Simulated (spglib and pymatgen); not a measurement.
**Bi$_{10}$(MoO$_{8}$)$_{3}$ in C2**

Space group C2 (No. 5); a = 23.659 Å, b = 5.648 Å, c = 8.698 Å, α = 90.00°, β = 95.62°, γ = 90.00°

| atom | site | symmetry | x | y | z |
|---|---|---|---|---|---|
| Bi | 4c | 1 | 0.0369 | 0.4883 | 0.3231 |
| Bi | 4c | 1 | 0.1936 | 0.4116 | 0.5463 |
| Bi | 4c | 1 | 0.2615 | 0.4648 | 0.1852 |
| Bi | 4c | 1 | 0.4244 | 0.4880 | 0.4082 |
| Bi | 4c | 1 | 0.1485 | 0.9717 | 0.2489 |
| Mo | 4c | 1 | 0.3745 | 0.9457 | 0.0741 |
| Mo | 2a | 2 | 0.0000 | 0.0026 | 0.0000 |
| O | 4c | 1 | 0.1742 | 0.0641 | 0.6459 |
| O | 4c | 1 | 0.3289 | 0.7068 | 0.0088 |
| O | 4c | 1 | 0.0597 | 0.1840 | 0.0580 |
| O | 2b | 2 | 0.5000 | 0.2002 | 0.5000 |
| O | 4c | 1 | 0.2233 | 0.2341 | 0.3479 |
| O | 2b | 2 | 0.5000 | 0.7152 | 0.5000 |
| O | 4c | 1 | 0.4874 | 0.3321 | 0.1630 |
| O | 4c | 1 | 0.1075 | 0.6250 | 0.0821 |
| O | 4c | 1 | 0.3262 | 0.1282 | 0.1662 |
| O | 4c | 1 | 0.0739 | 0.3744 | 0.7704 |
| O | 4c | 1 | 0.3958 | 0.2519 | 0.5925 |
| O | 4c | 1 | 0.1089 | 0.2417 | 0.4212 |
| O | 4c | 1 | 0.2760 | 0.2508 | 0.6853 |

Do the factor-group analysis of the Γ-point phonons.

Point group 2, 37 atoms in the primitive cell, 111 modes. Γ = 54A + 57B. Acoustic: A + 2B. IR active: 53A + 55B. Raman active: 53A + 55B. Silent: none. (Labels as in phonopy's character tables, standard setting.)

The structure is the DFT-relaxed one (GGA, GGA+U or r2SCAN) of Materials Project entry mp-558215. By spglib and pymatgen, symprec 0.01 Å.
